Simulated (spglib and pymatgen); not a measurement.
Pr(GeIr)2 in P4/nmm

```cif
data_Ge4Ir4Pr2
_chemical_formula_sum 'Pr2 Ge4 Ir4'
_space_group_name_H-M_alt 'P4/nmm :1'
_space_group_IT_number 129
_space_group_name_Hall 'P 4ab 2ab -1ab'
_cell_length_a 4.28210
_cell_length_b 4.28210
_cell_length_c 10.06741
_cell_angle_alpha 90.000
_cell_angle_beta 90.000
_cell_angle_gamma 90.000
loop_
_space_group_symop_operation_xyz
  'x, y, z'
  '-y+1/2, x+1/2, z'
  '-x, -y, z'
  'y+1/2, -x+1/2, z'
  'x+1/2, -y+1/2, -z'
  '-y, -x, -z'
  '-x+1/2, y+1/2, -z'
  'y, x, -z'
  '-x+1/2, -y+1/2, -z'
  'y, -x, -z'
  'x+1/2, y+1/2, -z'
  '-y, x, -z'
  '-x, y, z'
  'y+1/2, x+1/2, z'
  'x, -y, z'
  '-y+1/2, -x+1/2, z'
loop_
_atom_site_label
_atom_site_type_symbol
_atom_site_symmetry_multiplicity
_atom_site_Wyckoff_symbol
_atom_site_fract_x
_atom_site_fract_y
_atom_site_fract_z
_atom_site_occupancy
Pr1 Pr 2 c 0.00000 0.50000 0.25585 1
Ge1 Ge 2 c 0.50000 0.00000 0.13057 1
Ge2 Ge 2 b 0.50000 0.50000 0.50000 1
Ir1 Ir 2 c 0.50000 0.00000 0.37368 1
Ir2 Ir 2 a 0.00000 0.00000 0.00000 1
```

### Question
How many optical modes are there at Γ, of which symmetry, and which show in IR and Raman spectra?

### Answer
Point group 4/mmm, 10 atoms in the primitive cell, 30 modes. Γ = 3A1g + 2B1g + 5Eg + 5A2u + 5Eu. Acoustic: A2u + Eu. IR active: 4A2u + 4Eu. Raman active: 3A1g + 2B1g + 5Eg. Silent: none. (Labels as in phonopy's character tables, standard setting.)

Structure: Materials Project mp-1079141, relaxed with DFT. By spglib and pymatgen, symprec 0.01 Å.
